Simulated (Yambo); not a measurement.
Quantum ESPRESSO input (LDA, PseudoDojo standard norm-conserving files, scalar-relativistic) whose wavefunctions are converted with p2y:

```
&CONTROL
  calculation = 'nscf'
  pseudo_dir = './pseudo'
  outdir = './out'
/
&SYSTEM
  ibrav = 0
  nat = 10
  ntyp = 4
  ecutwfc = 84.0
  ecutrho = 336.0
  occupations = 'fixed'
  force_symmorphic = .true.
  nbnd = 228
/
&ELECTRONS
  conv_thr = 1e-08
  diago_full_acc = .true.
  diago_thr_init = 1e-08
/
ATOMIC_SPECIES
Li 6.9400 Li.upf
F 18.9984 F.upf
Ga 69.7230 Ga.upf
Tl 204.3800 Tl.upf
CELL_PARAMETERS angstrom
  0.000000000000   4.185250000000   4.185250000000
  4.185250000000   0.000000000000   4.185250000000
  4.185250000000   4.185250000000   0.000000000000
ATOMIC_POSITIONS crystal
Li   0.000000000000   0.000000000000   0.000000000000
F   0.267140000000   0.732860000000   0.732860000000
F   0.732860000000   0.267140000000   0.267140000000
F   0.732860000000   0.267140000000   0.732860000000
F   0.267140000000   0.732860000000   0.267140000000
F   0.732860000000   0.732860000000   0.267140000000
F   0.267140000000   0.267140000000   0.732860000000
Ga   0.500000000000   0.500000000000   0.500000000000
Tl   0.250000000000   0.250000000000   0.250000000000
Tl   0.750000000000   0.750000000000   0.750000000000
K_POINTS automatic
1 1 1 0 0 0
```

Yambo's initialisation report on symmetry, reciprocal space, the k grid and the gaps on this mesh:

```
  [02.02] Symmetries
  ==================

  Inversion symmetry    : yes
  Spatial inversion     : yes
  Inversion index       :  25
  K-space Time-reversal : no
  Magnetic symmetries   : no
  Group table correct   : yes
  Symmetries units      :  [cc]

  [02.03] Reciprocal space
  ========================

  nG shells         :   712
  nG charge         :  102923
  nG WFs            :  12939
  nC WFs            :  12939
  G-vecs. in first 71 shells:  [ Number ]
     1    9   15   27   51   59   65   89  113
    137   169   181   229   259   283   307   331   339
    387   411   459   531   537   561   609   645   701
    725   749   821   869   893   941   965  1037  1067
   1139  1211  1243  1291  1363  1411  1459  1471  1591
   1639  1687  1759  1807  1837  1893  1917  1989  2085
   2109  2133  2229  2277  2397  2421  2445  2565  2637
   2685  2733  2741  2837  2891  2975  3071  3119
  ...
  Shell energy in first 71 shells:  [ mHa ]
    0.00000      236.674      315.565      631.131      867.804      946.696      1262.26      1498.94      1577.83
    1893.39      2130.07      2524.52      2761.20      2840.09      3155.65      3392.33      3471.22      3786.78
    4023.46      4102.35      4417.91      4654.59      5049.04      5285.72      5364.61      5680.17      5916.85
    5995.74      6311.31      6547.98      6626.87      6942.44      7179.11      7573.57      7810.24      7889.13
    8204.70      8441.37      8520.26      9072.50      9151.39      9466.96      9703.63      10098.1      10334.8
    10413.7      10729.2      10965.9      11044.8      11360.3      11597.0      11675.9      11991.5      12228.2
    12622.6      12859.3      12938.2      13253.7      13490.4      13569.3      13884.9      14121.5      14200.4
    14516.0      14752.7      15147.1      15383.8      15462.7      15778.3      16014.9      16093.8
  ...

  [02.04] K-grid lattice
  ======================

  Compatible Grid is   : 0D
  K lattice UC volume  :  0.250697 [a.u.]

  IBZ K-points                                      :  1
  BZ  K-points                                      :  1

  K/Q-points units:
  rlu = crystal or reduced units; cc = cartesian coordinates; iku = interal k-units

  K [1]          [rlu]:  0.000000  0.000000  0.000000
         WF components:  12939

  [02.05] Energies & Occupations
  ==============================

  [X] === General ===
  [X] Electronic Temperature                        :  0.000000  0.000000 [eV K]
  [X] Bosonic    Temperature                        :  0.000000  0.000000 [eV K]
  [X] Finite Temperature mode                       : no
  [X] El. density                                   :  0.57291E+24 [cm-3]
  [X] Fermi Level                                   :  2.650071 [eV]

  [X] === Gaps and Widths ===
  [X] Conduction Band Min                           :  7.002841 [eV]
  [X] Valence Band Max                              :  0.000000 [eV]
  [X] Filled Bands                                  :   42
  [X] Empty Bands                                   :   43  228
  [X] Direct Gap                                    :  7.002841 [eV]
  [X] Direct Gap localized at k                     :  1
```
The gaps are LDA values on this mesh alone; only operations without fractional translations are kept.

Spin-orbit coupling is not included.

Geometry of the Materials Project entry, not relaxed at this level.
